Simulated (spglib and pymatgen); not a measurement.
InHg: one structure

An unreduced description of a crystal follows.

```cif
data_Hg2In2
_chemical_formula_sum 'Hg2 In2'
_space_group_name_H-M_alt 'P 1'
_space_group_IT_number 1
_cell_length_a 6.12498
_cell_length_b 9.13189
_cell_length_c 3.65159
_cell_angle_alpha 90.000
_cell_angle_beta 126.597
_cell_angle_gamma 51.225
loop_
_space_group_symop_operation_xyz
  'x, y, z'
loop_
_atom_site_label
_atom_site_type_symbol
_atom_site_fract_x
_atom_site_fract_y
_atom_site_fract_z
_atom_site_occupancy
Hg1 Hg 0.05321 0.72666 0.85775 1
Hg2 Hg 0.05321 0.22666 0.35775 1
In1 In 0.55321 0.72666 0.85775 1
In2 In 0.55321 0.22666 0.35775 1
```

Task: What is the symmetry of this crystal? Give space group, standard cell and sites.

Result: Trigonal, point group -3m, Pearson symbol hR2; the primitive cell holds 2 atoms. Sites, in one of the equivalent choices of origin:

Space group R-3m, hexagonal axes (No. 166); a = b = 3.6516 Å, c = 13.3278 Å, α = β = 90.00°, γ = 120.00°

```
atom  site  symmetry       x       y       z
----  ----  --------  ------  ------  ------
In      3b       -3m  0.0000  0.0000  0.5000
Hg      3a       -3m  0.0000  0.0000  0.0000
```

Structure: Materials Project mp-20132, relaxed with DFT. (spglib and pymatgen; tolerance 0.01 Å.)
